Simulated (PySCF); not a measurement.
Gas-phase reaction: GeF₃ + NH₃ ⇌ GeH₂F₂ + HF + N

Method: PySCF energies plus ideal-gas RRHO corrections (1 bar). † marks an energy on the PBE0/def2-TZVP geometry and frequencies; other levels use their own. MP2 and CCSD(T) freeze the core. Open shells (unrestricted): GeF₃ (multiplicity 2), N (multiplicity 4); the rest are closed-shell singlets. B3LYP is the form with VWN-RPA correlation. Ge: all electrons, no relativistic terms. GeF₃, GeH₂F₂: computed as isolated molecules; such fragments, hydroxides, amides, oligomers or adducts are transient or little studied in the gas. MP2 isn't extrapolated to the basis-set limit; its ΔH°(298 K) is 385.5 kJ in def2-SVP and 422.1 kJ in def2-TZVPP. CCSD(T) isn't extrapolated to the basis-set limit; its ΔH°(298 K) is 357.0 kJ in def2-SVP and 391.5 kJ in def2-TZVPP. The harmonic model lacks anharmonicity and excited electronic states, which grow with temperature; levels with a mode under 35 cm⁻¹ are left out.

| level | ΔE electronic, kJ | ΔH°(298 K), kJ | ΔS°(298 K), J/K | ΔG°(1000 K), kJ |
|---|---|---|---|---|
| B3LYP/def2-TZVP† | 473 | 447 | 112 | 329 |
| BLYP/def2-TZVP† | 499 | 474 | 112 | 356 |
| CCSD(T)/def2-TZVPP† | 417 | 391 | 112 | 274 |
| M06-2X/def2-TZVP† | 476 | 450 | 112 | 332 |
| MP2/def2-SVP† | 411 | 385 | 112 | 268 |
| PBE/def2-SVP | 518 | 494 | 110 | 378 |
| ωB97X-V/def2-TZVP† | 465 | 440 | 112 | 322 |
ΔH° is lowest at MP2/def2-SVP† and highest at PBE/def2-SVP. No reference value is set beside these.
